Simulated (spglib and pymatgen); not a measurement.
```cif
data_Ge28Ni64Sc24
_chemical_formula_sum 'Sc24 Ni64 Ge28'
_space_group_name_H-M_alt 'Fm-3m'
_space_group_IT_number 225
_space_group_name_Hall '-F 4 2 3'
_cell_length_a 11.63086
_cell_length_b 11.63086
_cell_length_c 11.63086
_cell_angle_alpha 90.000
_cell_angle_beta 90.000
_cell_angle_gamma 90.000
loop_
_atom_site_label
_atom_site_type_symbol
_atom_site_symmetry_multiplicity
_atom_site_Wyckoff_symbol
_atom_site_fract_x
_atom_site_fract_y
_atom_site_fract_z
_atom_site_occupancy
Sc1 Sc 24 e 0.00000 0.00000 0.20713 1
Ni1 Ni 32 f 0.38053 0.38053 0.38053 1
Ni2 Ni 32 f 0.16907 0.16907 0.16907 1
Ge1 Ge 24 d 0.00000 0.25000 0.25000 1
Ge2 Ge 4 b 0.50000 0.50000 0.50000 1
```

### Question
Compute the powder pattern for Cu Kα1 radiation (λ = 1.54056 Å).

### Answer
Simulated powder pattern, Cu Kα1, λ = 1.54056 Å (kinematic, ideal powder, no thermal factors, no anomalous dispersion; the 30 strongest lines at most, above 1 %, up to 2θ = 90°):

| 2θ (°) | d (Å) | I/Imax (%) | hkl |
|---|---|---|---|
| 13.17 | 6.715 | 17 | (111) |
| 15.22 | 5.815 | 19 | (200) |
| 26.53 | 3.358 | 7.2 | (222) |
| 33.56 | 2.668 | 1.5 | (331) |
| 34.46 | 2.601 | 1.0 | (420) |
| 37.86 | 2.374 | 11 | (422) |
| 40.26 | 2.238 | 41 | (333)+(511) |
| 44.00 | 2.056 | 100 | (440) |
| 46.13 | 1.966 | 27 | (531) |
| 46.83 | 1.938 | 7.0 | (600)+(442) |
| 49.53 | 1.839 | 9.3 | (620) |
| 51.48 | 1.774 | 8.4 | (533) |
| 52.12 | 1.753 | 19 | (622) |
| 56.45 | 1.629 | 2.4 | (711)+(551) |
| 61.15 | 1.514 | 2.8 | (731)+(553) |
| 63.99 | 1.454 | 6.4 | (800) |
| 65.65 | 1.421 | 1.0 | (733) |
| 68.38 | 1.371 | 7.8 | (660)+(822) |
| 70.00 | 1.343 | 4.0 | (555)+(751) |
| 70.53 | 1.334 | 1.2 | (662) |
| 72.65 | 1.300 | 1.8 | (840) |
| 74.22 | 1.277 | 9.4 | (753)+(911) |
| 74.74 | 1.269 | 3.0 | (842) |
| 76.82 | 1.240 | 1.6 | (664) |
| 78.36 | 1.219 | 5.9 | (931) |
| 80.92 | 1.187 | 17 | (844) |
| 82.44 | 1.169 | 13 | (933)+(771) |
| 82.95 | 1.163 | 3.3 | (860)+(10 0 0) |
| 86.48 | 1.124 | 2.6 | (951)+(773) |
| 86.98 | 1.119 | 8.1 | (666)+(10 2 2) |

Structure: Materials Project mp-570547, relaxed with DFT. (spglib and pymatgen; tolerance 0.01 Å.)
